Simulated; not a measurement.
## What each level gives and costs: BaCaNbInO6 (P1, 10 atoms in the cell)

Cell: a = 5.8814 Å, b = 5.8814 Å, c = 5.8814 Å, α = 60.00°, β = 60.00°, γ = 60.00°.

Program: an electronic-structure code, default PAW files made with PBE; each row names its functional.

Base settings: basis.ecutwfc = 420 eV; kpoints.mp_grid.grid = 3 3 3; hamiltonian.xc = pbe0; hamiltonian.pseudopotentials = {kind: paw} (the program's default PAW files); scf.occupations.method = fixed.

Differences are taken from PBE0, a reference of convenience: it is no measurement, and no ranking of the functionals follows.

Core times come from one kind of shared machine and are given to one figure; runs under 30 s give none.

The starting cell comes from a database of computed structures (which also holds hypothetical and non-ambient phases and stackings), without a prior relaxation at this level. Its atoms were displaced at random from the sites of space group no. 216. In the base run, with a pressure of about -6 GPa the cell is away from its equilibrium volume at this level. In the base run, forces exceed 1 eV/Å.

| level | gap on the mesh less reference (eV) | largest difference in the force on any atom (eV/Å) | core time / reference (rough) |
|---|---|---|---|
| PBEsol | -2.243 | 0.347 | – |
| HSE06 | -0.764 | 0.012 | 1.0 |
| PBE0 | 0.000 | 0.000 | 1 |

PBEsol ran in under 30 s, against roughly 300 s for PBE0.

Keys are those of the program.
